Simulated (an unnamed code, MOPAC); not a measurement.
System: AlCl$_{2}$, charge 1, multiplicity 1. SMILES: [Cl][Al+][Cl]
Structure (B3LYP-D3(BJ)/def2-TZVP (unnamed code) minimum search):
```
Al
Cl 1 2.0033
Cl 1 2.0033 2 180.00
```
Charge +1, spin multiplicity 1.

Wanted: vertical electron affinity to the doublet, in eV. Set-up: non-relativistic; PM7 with its own dispersion and hydrogen-bond terms; 6-311+G** with 5d, 6d on Na to Ar in the unnamed code; no dispersion term unless named; spin-orbit terms left out; each state is the SCF solution reached for its charge and spin; UHF or UKS for open shells; 6-31G* and kin with 6d, 5d where marked. First-principles rows: single points at B3LYP-D3(BJ) geometries (unnamed code). Semi-empirical rows: differences of heats of formation at the shared geometry for vertical values. The spin state of an ion or metal species was assumed, not searched.

```csv
level,program,vertical electron affinity to the doublet (eV)
AM1,MOPAC,7.89
PM3,MOPAC,8.64
PM6,MOPAC,6.43
PM7,MOPAC,7.87
MNDO,MOPAC,8.24
HF/6-31G*,unnamed code,6.21
B3LYP/STO-3G,unnamed code,4.41
B3LYP/3-21G,unnamed code,7.29
B3LYP/6-31G*,unnamed code,6.97
B3LYP/6-311+G**,unnamed code,7.03
PBE/def2-TZVPD,unnamed code,6.88
B3LYP/def2-TZVPD,unnamed code,6.89
```

No value to compare with is used here. The 10 habitual levels span 4.41 (B3LYP/STO-3G) to 8.64 eV (PM3); PBE/def2-TZVPD gives 6.88.

The levels are drawn from those run, B3LYP/6-31G* more often than the rest, none by its result; left out are runs that failed, that the program found above a lower state of the same kind, or whose <S^2> lies over 0.5 above the pure value.
